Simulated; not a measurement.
Worked energetics: Si(100)-2x1:Br with one vacancy

Si(100)-2x1:Br with one vacancy, 5 layers, surface cell 7.7 x 15.3 Å, 2x1x1 k points. All values below come from PBE-D3(BJ) (plane waves to 420 eV, PAW). The slab states are spin-polarised. No spin-orbit coupling. Energies are electronic; tops by NEB or saddle search, between local minima that need not be the lowest, on an unconverged cell and mesh. The saddle order is not shown.

Consider this step: Br moves into the neighbouring vacancy of the Br layer (interdimer, along the row).

Total energies of the cell in eV (only differences have meaning):

```tsv
state	energy (eV)
start	-45181.779
top of the barrier	-45180.649
end	-45181.779
```

Q: Work out the barrier, the reaction energy, the back barrier, the rate at 523 K and the temperature at which it reaches one per second, for an assumed prefactor of 1e13 per second.

A: Barrier = -45180.649 - (-45181.779) = 1.13 eV. Reaction energy = -45181.779 - (-45181.779) = 0.00 eV. Back barrier = barrier - reaction energy = 1.13 eV.
With an assumed prefactor of 1e13 per second, the rate at 523 K (kT = 0.0451 eV) is 1e13 x exp(-1.13 / 0.0451) = about 10^2.1 per second, and it reaches one per second at T = 1.13 / (8.617e-5 x ln 1e13) = about 440 K.

The cell's magnetic moment is 1.0 μB at the start and 1.0 μB at the end.
